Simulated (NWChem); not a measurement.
# C2H4BFO2; SMILES O=CB(F)CO

```xyz
10

O     -0.7862    -2.2216    -0.0016
C      0.3041    -1.6709     0.0011
B      0.4301    -0.0650     0.0005
F      1.6508     0.4493    -0.0007
C     -0.8591     0.8248     0.0013
O     -0.5392     2.2074    -0.0010
H      1.2339    -2.2905     0.0042
H     -1.4685     0.5278     0.8763
H     -1.4712     0.5255    -0.8710
H     -1.3678     2.7093    -0.0001
```
Atoms are numbered in this order, from 1.

Program: NWChem. Structure relaxed at the B3LYP/6-31G* (spherical d) level.

For level BLYP/def2-TZVP:

highest occupied level (eV): -5.74
orbital gap (eV): 2.15

Q: What are these values for level B3LYP/def2-TZVP?

A: 
- highest occupied level (eV): -7.21
- orbital gap (eV): 4.29
